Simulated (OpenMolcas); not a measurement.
System: Mn(F)(OH)(OH2)2, isolated, at a loosely converged GFN2-xTB geometry, the same for all spins.

```xyz
10

Mn     0.0000     0.0000     0.0000
F      1.1734     0.6416    -1.3102
O      0.4149    -0.7174     1.7153
H      0.8950    -0.9000     2.5161
O     -0.8772     2.2406     0.1099
H     -0.4025     2.5387    -0.6809
H     -0.4662     2.6804     0.8648
O     -1.4286    -1.8349    -0.4771
H     -1.5189    -2.1242     0.4420
H     -0.9210    -2.5118    -0.9469
```

Lowest spin-free states from SA-CASSCF(5,5) on the 3d orbitals, ANO-RCC-VDZP on Mn, F, O and ANO-RCC-VDZ on H, scalar-relativistic DKH2, RICD integrals (OpenMolcas 26.06):

```json
[
 {"state": "sextet (non-degenerate)", "orbital degeneracy": "1", "energy (cm⁻¹)": "0.0"},
 {"state": "quartet (non-degenerate)", "orbital degeneracy": "1", "energy (cm⁻¹)": "28390"},
 {"state": "quartet (non-degenerate)", "orbital degeneracy": "1", "energy (cm⁻¹)": "28850"},
 {"state": "quartet (non-degenerate)", "orbital degeneracy": "1", "energy (cm⁻¹)": "29190"},
 {"state": "quartet (non-degenerate)", "orbital degeneracy": "1", "energy (cm⁻¹)": "29580"},
 {"state": "quartet (non-degenerate)", "orbital degeneracy": "1", "energy (cm⁻¹)": "29880"}
]
```

What ligand-field and repulsion parameters go with these states?


- B (Racah): 1079 cm⁻¹
- C (Racah): 4043 cm⁻¹
- One-electron ligand-field levels: 0, 1250, 3490, 6860, 7620 cm⁻¹

The parameters are least-squares fits to the active-space integrals of the highest spin's orbitals (rms remainder 220 cm⁻¹), not to the state energies.

The minimal active space holds the metal's open shell only. All energies are vertical, at one fixed geometry that need not be a minimum. CASSCF on this space leaves out dynamic correlation. The species was generated by rule and need not be a known compound.
